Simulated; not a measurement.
Breaking a bond: B₂, triplet.

- UKS-PBE = unrestricted PBE/def2-SVP run with an electronic-structure code
- MRCISD+Q = FIC MRCISD+Q on CASSCF(6,8)/def2-SVP, frozen core run with an electronic-structure code
- ROHF/def2-SVP

Total energies in hartree (comparable only within one method and basis):

```
R / Å    UKS-PBE   MRCISD+Q       ROHF
-----  ---------  ---------  ---------
1.21   -49.16513  -49.08398  -48.91505
1.30   -49.22927  -49.15114  -48.97895
1.38   -49.26359  -49.18770  -49.01127
1.44   -49.27921  -49.20475  -49.02441
1.53   -49.29099  -49.21829  -49.04081
1.57   -49.29286  -49.22082  -49.04758
1.61   -49.29317  -49.22169  -49.05233
1.64   -49.29255  -49.22144  -49.05477
1.71   -49.28889  -49.21846  -49.05740
1.78   -49.28303  -49.21302  -49.05670
1.86   -49.27475  -49.20489  -49.05303
```

The scan ran from 1.21 to 6.49 Å; beyond the distances shown full CI changes its symmetry label. The unrestricted determinant behind UKS-PBE is spin-contaminated at 1.21 to 1.86 Å (<S²> up to 2.9, against 2.00 for a pure triplet).
